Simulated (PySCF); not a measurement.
Gas-phase reaction: SbI3 + SbH3 → Sb2 + 3 HI

Method: PySCF energies (xtb for GFN2) plus ideal-gas RRHO corrections (1 bar). † marks an energy on the PBE0/def2-TZVP geometry and frequencies; other levels use their own. CCSD(T) freezes the core. All species are closed-shell singlets. I, Sb: scalar-relativistic def2 core potential, no spin-orbit coupling. CCSD(T) isn't extrapolated to the basis-set limit; its ΔH°(298 K) is 143.3 kJ in def2-SVP and 181.7 kJ in def2-TZVPP. The harmonic model lacks anharmonicity and excited electronic states, which grow with temperature; levels with a mode under 35 cm⁻¹ are left out. Soft modes under 120 cm⁻¹ make the harmonic entropy rough for SbI3.

ΔH° and ΔS° at 298 K: BLYP/def2-TZVP† 194 kJ, 243 J/K; CCSD(T)/def2-SVP† 143 kJ, 243 J/K; CCSD(T)/def2-TZVPP† 182 kJ, 243 J/K; GFN2-xTB 283 kJ, 244 J/K.

**Question.** With the heat capacities included, give log10 K (1 bar) at 500, 1200, 1400, 1800, 2500 K from BLYP/def2-TZVP†, CCSD(T)/def2-SVP†, CCSD(T)/def2-TZVPP†, GFN2-xTB.

**Answer.** 
```json
[
 {"T (K)": "500", "BLYP/def2-TZVP†": "-7.6", "CCSD(T)/def2-SVP†": "-2.3", "CCSD(T)/def2-TZVPP†": "-6.3", "GFN2-xTB": "-16.8"},
 {"T (K)": "1200", "BLYP/def2-TZVP†": "4.0", "CCSD(T)/def2-SVP†": "6.2", "CCSD(T)/def2-TZVPP†": "4.5", "GFN2-xTB": "0.1"},
 {"T (K)": "1400", "BLYP/def2-TZVP†": "5.1", "CCSD(T)/def2-SVP†": "7.0", "CCSD(T)/def2-TZVPP†": "5.5", "GFN2-xTB": "1.8"},
 {"T (K)": "1800", "BLYP/def2-TZVP†": "6.6", "CCSD(T)/def2-SVP†": "8.0", "CCSD(T)/def2-TZVPP†": "6.9", "GFN2-xTB": "3.9"},
 {"T (K)": "2500", "BLYP/def2-TZVP†": "7.9", "CCSD(T)/def2-SVP†": "9.0", "CCSD(T)/def2-TZVPP†": "8.2", "GFN2-xTB": "6.0"}
]
```
